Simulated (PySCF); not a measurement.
Gas-phase reaction: 2 SiHF ⇌ SiHF2 + SiH

Energies from PySCF, thermal terms from the rigid-rotor harmonic-oscillator model, ideal gas at 1 bar. † marks an energy on the PBE0/def2-TZVP geometry and frequencies; other levels use their own. 6-31G* has spherical d functions here. Open shells (unrestricted): SiHF2 (multiplicity 2), SiH (multiplicity 2, electronic degeneracy 4); the rest are closed-shell singlets. Spin-orbit splitting is ignored; it lowers the true energy and changes the entropy of SiH. B3LYP is the form with VWN-RPA correlation. SiHF, SiHF2: computed as isolated molecules; such fragments, hydroxides, amides, oligomers or adducts are transient or little studied in the gas. The harmonic model lacks anharmonicity and excited electronic states, which grow with temperature; levels with a mode under 35 cm⁻¹ are left out.

ΔH° and ΔS° at 298 K: B3LYP/6-31G* 84 kJ, -8 J/K; HF/def2-TZVP† 3 kJ, -8 J/K; M06-2X/def2-TZVP† 83 kJ, -8 J/K.

### Question
With the heat capacities included, give log10 K (1 bar) at 500, 600, 1000, 1400, 2500 K from B3LYP/6-31G*, HF/def2-TZVP†, M06-2X/def2-TZVP†.

### Answer
```json
[
 {"T (K)": "500", "B3LYP/6-31G*": "-9.2", "HF/def2-TZVP†": "-0.7", "M06-2X/def2-TZVP†": "-9.1"},
 {"T (K)": "600", "B3LYP/6-31G*": "-7.7", "HF/def2-TZVP†": "-0.6", "M06-2X/def2-TZVP†": "-7.6"},
 {"T (K)": "1000", "B3LYP/6-31G*": "-4.7", "HF/def2-TZVP†": "-0.4", "M06-2X/def2-TZVP†": "-4.6"},
 {"T (K)": "1400", "B3LYP/6-31G*": "-3.4", "HF/def2-TZVP†": "-0.3", "M06-2X/def2-TZVP†": "-3.3"},
 {"T (K)": "2500", "B3LYP/6-31G*": "-1.9", "HF/def2-TZVP†": "-0.2", "M06-2X/def2-TZVP†": "-1.9"}
]
```
